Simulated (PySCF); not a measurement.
Gas-phase reaction: InCH₃ + 2 H₂ + 2 CH ⇌ In(CH₃)₃

Energies from PySCF, thermal terms from the rigid-rotor harmonic-oscillator model, ideal gas at 1 bar. † marks an energy on the PBE0/def2-TZVP geometry and frequencies. Open shells (unrestricted): CH (multiplicity 2); the rest are closed-shell singlets. Spin-orbit splitting is ignored; it lowers the true energy and changes the entropy of CH. In: scalar-relativistic def2 core potential, no spin-orbit coupling. InCH₃: computed as isolated molecules; such fragments, hydroxides, amides, oligomers or adducts are transient or little studied in the gas. Warning, spin contamination: CH (BLYP/def2-TZVP†, PBE/def2-TZVP†, ωB97M-V/def2-TZVP†, ωB97X-V/def2-TZVP†).

ωB97M-V/def2-TZVP† gives ΔH°(298 K) = -1287 kJ.

Task: What do ωB97X-V/def2-TZVP†, PBE/def2-TZVP†, BLYP/def2-TZVP† give?

Result: ωB97X-V/def2-TZVP†: -1298 kJ; PBE/def2-TZVP†: -1314 kJ; BLYP/def2-TZVP†: -1187 kJ. For scale, ΔH°(298 K) is -1287 kJ at this level, -1298 kJ at ωB97X-V/def2-TZVP†, and runs from -1534 to -1187 kJ over the 11 levels computed.
